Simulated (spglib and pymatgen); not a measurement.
```cif
data_Mo8Na16O32
_chemical_formula_sum 'Na16 Mo8 O32'
_space_group_name_H-M_alt 'Fd-3m :1'
_space_group_IT_number 227
_space_group_name_Hall 'F 4d 2 3 -1d'
_cell_length_a 9.03127
_cell_length_b 9.03127
_cell_length_c 9.03127
_cell_angle_alpha 90.000
_cell_angle_beta 90.000
_cell_angle_gamma 90.000
loop_
_atom_site_label
_atom_site_type_symbol
_atom_site_symmetry_multiplicity
_atom_site_Wyckoff_symbol
_atom_site_fract_x
_atom_site_fract_y
_atom_site_fract_z
_atom_site_occupancy
Na1 Na 16 d 0.62500 0.62500 0.62500 1
Mo1 Mo 8 a 0.00000 0.00000 0.00000 1
O1 O 32 e 0.36330 0.36330 0.36330 1
```

Q: With the formal charges Na +1, Mo +6, O -2, give the electrostatic site potentials and the Ewald energy per formula unit.

A: Ewald energy -294.56 eV per Na2MoO4 (-28420 kJ/mol). Potentials: Na (16d) -16.43 V, Mo (8a) -57.21 V, O (32e) 26.62 V (zero of potential: the cell average). This is the point-charge term alone, without repulsion, polarisation or covalency.

Structure: Materials Project mp-18852, relaxed with DFT. Analysis: spglib and pymatgen, 0.01 Å.
